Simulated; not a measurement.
# GaSn (built on the sites of a database entry of AlSn): phonons and vibrational spectra

Wanted: vibrations and spectra of GaSn (built on the sites of a database entry of AlSn); the cell is already relaxed. After the zone centre comes a 2×2×4 q mesh on a 10×10×12 k mesh.

Method: DFT PBEsol, scalar-relativistic, plane waves, norm-conserving pseudopotentials.

The structure was built from a prototype and need not be the compound's stable phase.

### 1. Set-up

It takes space group P-6m2 (No. 187, hexagonal). The conventional cell has a = 4.082 Å, b = 4.082 Å, c = 3.359 Å, α = 90.00°, β = 90.00°, γ = 120.00°. Nearest to Ga lie 6 Sn at 2.89 Å. Nearest to Sn lie 6 Ga at 2.89 Å. Farther neighbours are not listed.

### 2. Modes at Γ

The cell comes from relaxations at this level that are not shown. The zone centre comes first: it holds the modes that light can see, as far as symmetry allows. No field response is asked, since the mesh shows no gap.

Input file input.yaml:

```yaml
crystal:
  lattice:
    - [4.082125978, -2.7996e-06, 0.0]
    - [-2.0410605645, 3.5352261981, 0.0]
    - [0.0, 0.0, 3.3593572501]
  atoms:
    - { symbol: Ga, position: [0.0, 0.0, 0.0] }
    - { symbol: Sn, position: [0.3333333333, 0.6666666667, 0.5] }
kpoints:
  mp_grid: { grid: [10, 10, 12] }
hamiltonian:
  xc: pbesol
  pseudopotentials: { kind: nc }
scf:
  occupations: { method: methfessel_paxton, width: 0.15 }
output:
  eigenvalues: true
phonons:
  method: dfpt
```

Run with:

```sh
$ dft run input.yaml --threads 8 --pin off --max-ram 14336MiB --backend cpu --events-out ev --progress --plain --runs-dir out
```

Numbers of over 12 decimals in the logs are rounded to 6 here.

The log of the run:

```text
Engine: dft, aarch64-unknown-linux-gnu
Pseudopotentials: kind: nc
Pseudopotential: Ga, nc, valence charge 13, recommended cutoff 1088.45545 eV (normal), Ga.nc.paw (PseudoDojo's, or run here from an input of PseudoDojo's: the run reads no file of this project's for it)
Pseudopotential: Sn, nc, valence charge 14, recommended cutoff 979.609905 eV (normal), Sn.nc.paw (PseudoDojo's, or run here from an input of PseudoDojo's: the run reads no file of this project's for it)
Functional definition: PBEsol
  exchange = pbesol_x
  correlation = pbesol_c
Crystal: 2 atoms, lattice volume = 48.480 Å³
Basis set: ecut = 1088.45545 eV, 3883 PW (Γ), exchange–correlation on 90×90×80 points (8 copies of the dense FFT grid, shifted against one another)
Bands: 18, of which v1, the nominal top of the filled ones, is band 14 counted from 1 (13 counted from 0)
Symmetry: 12 space group operations
k-points: 337 of 1200 (irreducible under 2 space group operations, time reversal used)
Non-local potential: Ga, projectors of the file, l = 0: 2, l = 1: 2, l = 2: 2
Non-local potential: Sn, projectors of the file, l = 0: 2, l = 1: 2, l = 2: 2, l = 3: 2
Initial density: superposition of atomic densities (chi_scale 0.1, normalization cell, long waves kept (reshape's long-wave potential 0.00 eV rms))
Initial wavefunctions: pseudopotential atomic-orbital guess
Functional: x = pbesol(κ = 0.804, μ = 0.123457), c = pbesol(β = 0.046)
SCF iter   1: F=—  HF=-4217.955433 eV  |F-HF|=—  |Δ(HF+E_count)|=         —  Δρ=1.87e-2  dr2=2.33e-1  ethr=3.10e-3  ⟨swp⟩=5.0  Hψ=27143  notcnv=0
preconditioner: auto → none  [metal: Δε(μ)=0.068 eV  Ē_g=18.576 eV  σ=0.150 eV  W_gap=0.34  n_scr=8 (ndim 8)  ℏωp=27.7 eV  f_vac=0.000  D(μ)=0.71/eV (n_scr^D=0)  sad-step TF]
SCF iter   2: F=—  HF=-4217.903594 eV  |F-HF|=—  |Δ(HF+E_count)|=   5.18e-2  S|Δr|=    0.00e0  Δρ=1.16e-2  dr2=9.49e-2  ethr=8.62e-4  ⟨swp⟩=1.0  Hψ=8762  notcnv=0
SCF iter   3: F=—  HF=-4217.874557 eV  |F-HF|=—  |Δ(HF+E_count)|=   2.90e-2  S|Δr|=    0.00e0  Δρ=1.24e-3  dr2=6.03e-4  ethr=3.51e-4  ⟨swp⟩=2.0  Hψ=10733  notcnv=0
SCF iter   4: F=—  HF=-4217.874470 eV  |F-HF|=—  |Δ(HF+E_count)|=   8.64e-5  S|Δr|=    0.00e0  Δρ=5.31e-4  dr2=1.09e-4  ethr=2.23e-6  ⟨swp⟩=2.0  Hψ=8917  notcnv=0  defer=5
SCF iter   5: F=—  HF=-4217.874440 eV  |F-HF|=—  |Δ(HF+E_count)|=   3.02e-5  S|Δr|=    0.00e0  Δρ=9.94e-5  dr2=3.28e-6  ethr=4.02e-7  ⟨swp⟩=2.0  Hψ=8821  notcnv=0  defer=9
SCF iter   6: F=—  HF=-4217.874442 eV  |F-HF|=—  |Δ(HF+E_count)|=   2.34e-6  S|Δr|=    0.00e0  Δρ=2.22e-5  dr2=1.26e-7  ethr=1.22e-8  ⟨swp⟩=2.1  Hψ=8600  notcnv=0  defer=9
SCF iter   7: F=—  HF=-4217.874393 eV  |F-HF|=—  |Δ(HF+E_count)|=   4.95e-5  S|Δr|=    0.00e0  Δρ=2.47e-6  dr2=3.53e-9  ethr=4.66e-10  ⟨swp⟩=2.0  Hψ=9127  notcnv=0  defer=107
SCF iter   8: F=—  HF=-4217.874393 eV  |F-HF|=—  |Δ(HF+E_count)|=  5.69e-10  S|Δr|=    0.00e0  Δρ=4.37e-7  dr2=4.57e-11  ethr=1.31e-11  ⟨swp⟩=2.0  Hψ=9718  notcnv=0  defer=107
SCF iter   9: F=-4217.874393 eV  HF=-4217.874393 eV  |F-HF|=1.82e-12  |Δ(HF+E_count)|=  4.55e-12  S|Δr|=    0.00e0  Δρ=1.11e-7  dr2=2.82e-12  ethr=1.00e-12  ⟨swp⟩=8.2  Hψ=32198  notcnv=0
SCF 1 converged in 9 iterations: F = -4217.874393 eV  dr2 = 2.82e-12
DFPT response loops at Γ: preconditioner auto → Kerker (q_TF=auto, 2.475 Å⁻¹) (partly filled bands, converged f_vac=0.002); β = 1.00, the filter's whole step (`scf.mixing.beta` (0.50) is not read by the response loops under this deck's `scf.mixing.preconditioner`; to damp them name `kerker` or `kerker_dos`, under which they read `scf.mixing.beta`, and type it under 1.00, their step now; both keys bind the ground state too); Broyden in place of MSR1
SCF converged after 9 iterations
Stability not checked: this state was not tested for a lower state beside it, because cold or Methfessel-Paxton smearing, or corrected tetrahedra, fill the levels in a way that the test cannot read (fill_not_monotonic; see scf.lower_state_search)
Free energy (F): -4217.874393 eV
Harris-Foulkes:  -4217.874393 eV  (|F-HF|=1.82e-12)
Internal energy: -4217.874866 eV  (E = F + TS)
E sigma→0 (E₀):  -4217.874511 eV
Entropy (-TS):   0.000473 eV (0.236 meV/atom)
Fermi energy:    10.038937 eV
Step filling:    the computed levels leave a gap of 0.0000 eV = 0.0 smearing widths at the electron count; against every level under it full and every level over it empty, smearing changes F+E_penalty+E_count by -0.298 meV and its σ→0 estimate by -0.416 meV
--- Per-component energies (eV) ---
  E_band       = -122.689891
  E_kinetic    = 2978.434500
  E_local      = -2491.987585  (includes V_loc(G=0)·N_el)
  E_nonlocal   = -2096.446801
  E_hartree    = 1096.591227
  E_xc         = -1157.634799
  E_vxc        = -705.872516  (∫ρ·V_xc dr)
  E_ewald      = -2546.831407
  E_smearing   = 0.000473  (= −TS)
  E_closure    = -0.000000  (closes the sum)
  Σ components = -4217.874393   (vs F -4217.874393, Δ=0.00e0)
--- Band table (eV; the first three rows and the last of 337) ---
  k-point 0: bands = [... 10 lower, -0.9708, 10.2150, 10.3057, 10.3057, 11.9440, 13.8242, 13.8242, 15.8471]
  k-point 1: bands = [... 10 lower, -0.8750, 9.7957, 10.4087, 10.4087, 11.5586, 13.8887, 13.8887, 16.4696]
  k-point 2: bands = [... 10 lower, -0.5866, 8.4680, 10.7144, 10.7144, 11.4732, 14.0694, 14.0694, 16.7230]
  k-point 336: bands = [... 10 lower, 1.1878, 3.7938, 6.9091, 12.6609, 14.0168, 15.2501, 16.3305, 17.8489]
--- Phonons (Γ-DFPT): 4 representative perturbations + reference, on 337 of 1200 k-points (Σ response iterations 14) ---
  k mesh reduced under 2 symmetry operations, with k and −k counted as one. Each operation leaves every solved perturbation unchanged. A smaller set is not used because it would not reduce the number of displacements times k-points to solve
  ASR residual: 1.939e-4 → 0.000e0 eV/Å²; symmetrization residual: 1.530e-4 eV/Å²
  ASR residual per site (eV/Å²): 1.94e-4 7.03e-5
  Γ frequencies (cm⁻¹): 0.00 0.00 0.00 116.12 143.68 143.68
  non-analytic LO–TO correction: not included (Born effective charges unavailable; polar crystals: no LO–TO splitting at Γ)
```

It took 63 s on 8 threads of Arm Neoverse V1, shared host; peak memory 3.4 GiB; 8.1 min of CPU time.

This step gave:

```yaml
volume_per_atom: 24.24 Å³
gap_on_the_k_mesh: 0 eV
sum_rule_residual_before_enforcement: 1.94e-4 eV/Å²
point_group: -6m2
highest_optical_mode_at_the_zone_centre_no_lo_to_term: 143.7 cm⁻¹
lowest_optical_zone_centre_mode: 116.1 cm⁻¹
```

Patterns of degenerate modes are one choice out of their space. The modes at Γ (shares of kinetic energy by element, %):

```csv
mode,frequency (cm⁻¹),symmetry,Ga %,Sn %
1,0.0,acoustic,37,63
2,0.0,acoustic,37,63
3,0.0,acoustic,37,63
4,116.1,A2'',63,37
5,143.7,E',63,37
6,143.7,E',63,37
```

Displacements in mode 4 (116.1 cm⁻¹), the largest set to 1:
```
Ga1  0.00  0.00  1.00
Sn2  0.00  0.00 -0.59
```

Displacements in mode 6 (143.7 cm⁻¹), the largest set to 1:
```
Ga1  1.00  0.00  0.00
Sn2 -0.59  0.00  0.00
```

Before it was imposed, the acoustic sum rule was missed by 1.9e-4 eV/Å². Small misses are needed for a sound result but don't prove that mesh and cutoff are converged. The lowest optical mode is real, 116 cm⁻¹.

### 3. The dispersion

Stability and thermal properties need the whole zone. Linear response on a 2×2×4 q mesh gives force constants as far as a supercell of that size would.

Edit input.yaml of step 2 so:

```diff
@@ -19 +19,9 @@
   method: dfpt
+  qmesh: [2, 2, 4]
+  temperatures: { t_max: 1000, t_step: 50 }
+  qpath:
+    path:
+      - [[0.0, 0.0, 0.0], [0.5, 0.0, 0.0], [0.33333333, 0.33333333, 0.0], [0.0, 0.0, 0.0], [0.0, 0.0, 0.5], [0.5, 0.0, 0.5], [0.33333333, 0.33333333, 0.5], [0.0, 0.0, 0.5]]
+      - [[0.5, 0.0, 0.5], [0.5, 0.0, 0.0]]
+      - [[0.33333333, 0.33333333, 0.5], [0.33333333, 0.33333333, 0.0]]
+    npoints: 10
```

The log of the run:

```text
[...]
Crystal: 2 atoms, lattice volume = 48.480 Å³
Basis set: ecut = 1088.45545 eV, 3883 PW (Γ), exchange–correlation on 90×90×80 points (8 copies of the dense FFT grid, shifted against one another)
Bands: 18, of which v1, the nominal top of the filled ones, is band 14 counted from 1 (13 counted from 0)
Symmetry: 12 space group operations
k-points: 98 of 1200 (time reversal used)
[...]
SCF iter   1: F=—  HF=-4217.955428 eV  |F-HF|=—  |Δ(HF+E_count)|=         —  Δρ=1.87e-2  dr2=2.33e-1  ethr=3.10e-3  ⟨swp⟩=5.0  Hψ=7885  notcnv=0
[...]
SCF iter   9: F=-4217.874393 eV  HF=-4217.874393 eV  |F-HF|=9.09e-13  |Δ(HF+E_count)|=  1.82e-12  S|Δr|=    0.00e0  Δρ=1.09e-7  dr2=2.71e-12  ethr=1.00e-12  ⟨swp⟩=8.3  Hψ=9285  notcnv=0
SCF 1 converged in 9 iterations: F = -4217.874393 eV  dr2 = 2.71e-12
phonons: the bands overlap, so this run is a metal and interpolates without the dipole-dipole term. If the crystal is really an insulator or semiconductor, its LO-TO splitting is missing
NSCF: frozen V_eff on 98 k-points
[...]
DFPT response loops at q = (0, 0, 0) (fractional): preconditioner auto → Kerker (q_TF=auto, 2.475 Å⁻¹) (partly filled bands, converged f_vac=0.002); β = 1.00, the filter's whole step (`scf.mixing.beta` (0.50) is not read by the response loops under this deck's `scf.mixing.preconditioner`; to damp them name `kerker` or `kerker_dos`, under which they read `scf.mixing.beta`, and type it under 1.00, their step now; both keys bind the ground state too); Broyden in place of MSR1
[...]
SCF converged after 9 iterations
[...]
Free energy (F): -4217.874393 eV
[...]
Internal energy: -4217.874866 eV  (E = F + TS)
E sigma→0 (E₀):  -4217.874511 eV
Entropy (-TS):   0.000473 eV (0.236 meV/atom)
Fermi energy:    10.038937 eV
[...]
--- Band table (eV; the first three rows and the last of 98) ---
  k-point 0: bands = [... 10 lower, -0.9708, 10.2150, 10.3057, 10.3057, 11.9440, 13.8242, 13.8242, 15.8471]
  k-point 1: bands = [... 10 lower, -0.8750, 9.7957, 10.4087, 10.4087, 11.5586, 13.8887, 13.8887, 16.4696]
  k-point 2: bands = [... 10 lower, -0.5866, 8.4680, 10.7144, 10.7144, 11.4732, 14.0694, 14.0694, 16.7230]
  k-point 97: bands = [... 10 lower, 4.6847, 5.6036, 6.7076, 6.9173, 9.5720, 10.1815, 18.1347, 18.3150]
--- Phonons (Γ-DFPT): 4 representative perturbations + reference (Σ response iterations 10) ---
  ASR residual: 1.270e-4 → 0.000e0 eV/Å²; symmetrization residual: 2.803e-5 eV/Å²
  ASR residual per site (eV/Å²): 1.27e-4 7.50e-5
  Γ frequencies (cm⁻¹): 0.00 0.00 0.00 116.12 143.68 143.68
--- Phonons (arbitrary-q DFPT): 6 irreducible q on the 2×2×4 mesh ---
  q = [0.0000, 0.0000, 0.0000] (star 1, of the zone-centre solve; hermiticity 1.68e-5, symmetrization 9.66e-7): -0.00 -0.00 -0.00 116.12 143.68 143.68
  q = [0.0000, 0.0000, 0.2500] (star 2, 4 solved perturbations in 1584 linear systems a pass and spin channel, the states on 624 of 1200 k-point pairs; hermiticity 1.14e-6, symmetrization 6.82e-7, the responses' own estimated error 2.3e-4 eV/Å²): 41.99 41.99 79.69 105.86 132.17 132.17
[...]
sum rule: each row above includes the acoustic sum rule's correction from the zone centre's row sums; it moved no ω² by more than (0.70 cm⁻¹)²
  mesh force constants: q→R imaginary residual 2.58e-17; ASR residual 1.270e-4 → 0.000e0 eV/Å²; symmetrization residual 3.109e-15 eV/Å²
  interpolated dispersion: 93 rows × 6 modes
  density of states and harmonic sums: on the 18×18×20 q-mesh, interpolated from the force constants of a 2×2×4 supercell (no non-analytic term)
  largest difference from the sums on the solved wave vectors: F 6.43e-2 eV, S 8.04e-5 and C_V 1.61e-5 eV/K
  zero-point energy: 0.033615 eV/cell   skipped modes (ω ≤ 0): 3   left out of the sums: 7.72e-5 of the cell's modes: C_V's classical limit lies that fraction below 3 k_B per atom; for a crystal, a wire or a layer, F and S can be off by more, and a phonons.interpolated_qmesh denser along its periods is the remedy for the sampling
```

Run time: 5 min. Hardware: 8 threads; peak memory 4 GiB.

Numbers from this step:

- sum-rule residual before enforcement: 1.27e-4 eV/Å²
- lowest frequency on the path: 0 cm⁻¹
- highest frequency on the path or at a solved wavevector: 158.9 cm⁻¹
- mean frequency: 90.4 cm⁻¹
- Debye temperature (second moment): 188 K
- logarithmic mean frequency: 73.9 cm⁻¹
- lowest mode on the q mesh (acoustic modes at Γ apart): 16.26 cm⁻¹
- zero-point energy per atom: 16.81 meV
- heat capacity at 300 K: 24.46 J/(mol atoms K)
- vibrational entropy at 300 K: 51.06 J/(mol atoms K)

Frequencies (cm⁻¹) solved at each irreducible wavevector; negative means imaginary. Frequencies by wavevector, by row:

```csv
q in reciprocal lattice units,star,mode 1,mode 2,mode 3,mode 4,mode 5,mode 6
0 0 0,1,0,0,0,116.1,143.7,143.7
0 0 0.25,2,42,42,79.7,105.9,132.2,132.2
0 0 -0.5,1,79.8,79.8,95.8,100.4,107.3,107.3
0 -0.5 0,3,21.7,40.6,79.2,84.5,131.5,145.7
0 -0.5 0.25,6,16.3,53.5,71,123.9,139.6,146.8
0 -0.5 -0.5,3,25.6,57.5,89.5,117.1,147.3,155.7
```

Interpolated from a 2×2×4 q mesh, rough between the solved points. Phonon branches along the path, in cm⁻¹:

```csv
point,branch 1,branch 2,branch 3,branch 4,branch 5,branch 6
Γ,0,0,0,116,144,144
halfway,15,25,57,100,139,145
M,22,41,79,84,132,146
halfway,25,39,78,88,126,148
K,28,38,76,94,121,150
halfway,19,28,64,96,136,146
Γ,0,0,0,116,144,144
halfway,42,42,80,106,132,132
A,80,80,96,100,107,107
halfway,46,68,85,112,131,140
L,26,57,90,117,147,156
halfway,18,56,92,118,148,157
H,4,55,94,119,150,159
halfway,40,65,87,114,136,144
A,80,80,96,100,107,107
jump to L,26,57,90,117,147,156
halfway,16,54,71,124,140,147
M,22,41,79,84,132,146
jump to H,4,55,94,119,150,159
halfway,41,54,55,133,142,142
K,28,38,76,94,121,150
```

The phonon branches as a text plot (rows in cm⁻¹):

```
    156 |                             ********      **     **
    149 |      ********                ********       *   **   **
    142 |******        ******        **       **    * ****  ***
    136 |   ***       **     *      **         **    *  *   ***
    129 |      ***   *        *    *            *    *   ***
    122 |         ***          *    *            *  * *       ***
    116 |**               **    *  * *********** *     *
    109 |               **  **   ****           ****           *
    103 |  **          *      *****               **    *
     96 |          *           ***         **      *            *
     89 |    *   ** * *           *  ******  ***  *      *
     83 |     ***    *        *  ****           *****     **
     76 |    ******** *           ***             *      ** *
     70 |                    *  *               **   ****       *
     63 |                      *   * *        **    *          *
     56 |   *          *    *       * ********        *    ***
     50 |  *                                    *             *
     43 |      **       *     *                *       ****  ****
     36 |    **  *****               *                         *
     30 |         *** *  *   *        **      *         *       *
     23 | *** ****   ***    *           **             * ** *
     17 |   **         **  *              *  *      * *    *
     10 |***            ** *                *        *
      3 |*                *                *
         Γ     M   K      Γ      A      L  H      A|L    M|H    K
```

(Continued in part 2 of 2.)

[Logs are printed without paths, hosts, clocks, repeated set-up lines and the standing remarks that a program may print on its own settings, such as how far it seeks lower states.]

[Hosts, paths, dates, database ids (printed as entryN), source tags and the programs' standing remarks are cut or masked in the printed files.]
